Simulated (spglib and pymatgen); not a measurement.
**BaBi3: a form to analyse**

Space group Pm-3m (No. 221); a = 5.152 Å, b = 5.152 Å, c = 5.152 Å, α = 90.00°, β = 90.00°, γ = 90.00°

```tsv
atom	site	symmetry	x	y	z
Ba	1a	m-3m	0.0000	0.0000	0.0000
Bi	3c	4/mm.m	0.0000	0.5000	0.5000
```

Problem. Which lines does a powder of this crystal give with Cu Kα radiation (λ = 1.54184 Å)?

Solution. Simulated powder pattern, Cu Kα, λ = 1.54184 Å (kinematic, ideal powder, no thermal factors, no anomalous dispersion; the 30 strongest lines at most, above 1 %, up to 2θ = 90°):

| 2θ (°) | d (Å) | I/Imax (%) | hkl |
|---|---|---|---|
| 17.21 | 5.152 | 2.6 | (100) |
| 24.43 | 3.643 | 2.4 | (110) |
| 30.04 | 2.975 | 100 | (111) |
| 34.82 | 2.576 | 51 | (200) |
| 39.09 | 2.304 | 1.5 | (210) |
| 43.00 | 2.103 | 1.2 | (211) |
| 50.07 | 1.822 | 37 | (220) |
| 59.50 | 1.554 | 45 | (311) |
| 62.44 | 1.487 | 13 | (222) |
| 73.52 | 1.288 | 6.2 | (400) |
| 81.41 | 1.182 | 19 | (331) |
| 84.00 | 1.152 | 18 | (420) |

Structure: Materials Project mp-23201, relaxed with DFT. Analysis: spglib and pymatgen, 0.01 Å.
